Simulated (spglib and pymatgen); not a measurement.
Space group P2₁/c (No. 14); a = 5.422 Å, b = 9.903 Å, c = 10.233 Å, α = γ = 90.00°, β = 91.41°

| atom | site | symmetry | x | y | z |
|---|---|---|---|---|---|
| Ba | 4e | 1 | 0.7018 | 0.1729 | 0.0075 |
| W | 4e | 1 | 0.1759 | 0.1052 | 0.3152 |
| F | 4e | 1 | 0.1200 | 0.5373 | 0.1210 |
| F | 4e | 1 | 0.6789 | 0.4416 | 0.1263 |
| F | 4e | 1 | 0.4604 | 0.1956 | 0.2571 |
| F | 4e | 1 | 0.1143 | 0.0443 | 0.1373 |
| F | 4e | 1 | 0.2411 | 0.1955 | 0.4806 |
| F | 4e | 1 | 0.0191 | 0.7606 | 0.2364 |
| F | 4e | 1 | 0.3901 | 0.4587 | 0.3796 |

**Question.** Generate every atomic position in the conventional cell.

**Answer.** 36 atoms, in fractional coordinates:

```json
[
 {"atom": "Ba", "x": "0.2982", "y": "0.6729", "z": "0.4925"},
 {"atom": "Ba", "x": "0.2982", "y": "0.8271", "z": "0.9925"},
 {"atom": "Ba", "x": "0.7018", "y": "0.1729", "z": "0.0075"},
 {"atom": "Ba", "x": "0.7018", "y": "0.3271", "z": "0.5075"},
 {"atom": "W", "x": "0.1759", "y": "0.1052", "z": "0.3152"},
 {"atom": "W", "x": "0.1759", "y": "0.3948", "z": "0.8152"},
 {"atom": "W", "x": "0.8241", "y": "0.6052", "z": "0.1848"},
 {"atom": "W", "x": "0.8241", "y": "0.8948", "z": "0.6848"},
 {"atom": "F", "x": "0.1200", "y": "0.5373", "z": "0.1210"},
 {"atom": "F", "x": "0.1200", "y": "0.9627", "z": "0.6210"},
 {"atom": "F", "x": "0.8800", "y": "0.0373", "z": "0.3790"},
 {"atom": "F", "x": "0.8800", "y": "0.4627", "z": "0.8790"},
 {"atom": "F", "x": "0.3211", "y": "0.5584", "z": "0.8737"},
 {"atom": "F", "x": "0.3211", "y": "0.9416", "z": "0.3737"},
 {"atom": "F", "x": "0.6789", "y": "0.0584", "z": "0.6263"},
 {"atom": "F", "x": "0.6789", "y": "0.4416", "z": "0.1263"},
 {"atom": "F", "x": "0.4604", "y": "0.1956", "z": "0.2571"},
 {"atom": "F", "x": "0.4604", "y": "0.3044", "z": "0.7571"},
 {"atom": "F", "x": "0.5396", "y": "0.6956", "z": "0.2429"},
 {"atom": "F", "x": "0.5396", "y": "0.8044", "z": "0.7429"},
 {"atom": "F", "x": "0.1143", "y": "0.0443", "z": "0.1373"},
 {"atom": "F", "x": "0.1143", "y": "0.4557", "z": "0.6373"},
 {"atom": "F", "x": "0.8857", "y": "0.5443", "z": "0.3627"},
 {"atom": "F", "x": "0.8857", "y": "0.9557", "z": "0.8627"},
 {"atom": "F", "x": "0.2411", "y": "0.1955", "z": "0.4806"},
 {"atom": "F", "x": "0.2411", "y": "0.3045", "z": "0.9806"},
 {"atom": "F", "x": "0.7589", "y": "0.6955", "z": "0.0194"},
 {"atom": "F", "x": "0.7589", "y": "0.8045", "z": "0.5194"},
 {"atom": "F", "x": "0.0191", "y": "0.7394", "z": "0.7364"},
 {"atom": "F", "x": "0.0191", "y": "0.7606", "z": "0.2364"},
 {"atom": "F", "x": "0.9809", "y": "0.2394", "z": "0.7636"},
 {"atom": "F", "x": "0.9809", "y": "0.2606", "z": "0.2636"},
 {"atom": "F", "x": "0.3901", "y": "0.0413", "z": "0.8796"},
 {"atom": "F", "x": "0.3901", "y": "0.4587", "z": "0.3796"},
 {"atom": "F", "x": "0.6099", "y": "0.5413", "z": "0.6204"},
 {"atom": "F", "x": "0.6099", "y": "0.9587", "z": "0.1204"}
]
```

Structure: Materials Project mp-1047945, relaxed with DFT. By spglib and pymatgen, symprec 0.01 Å.
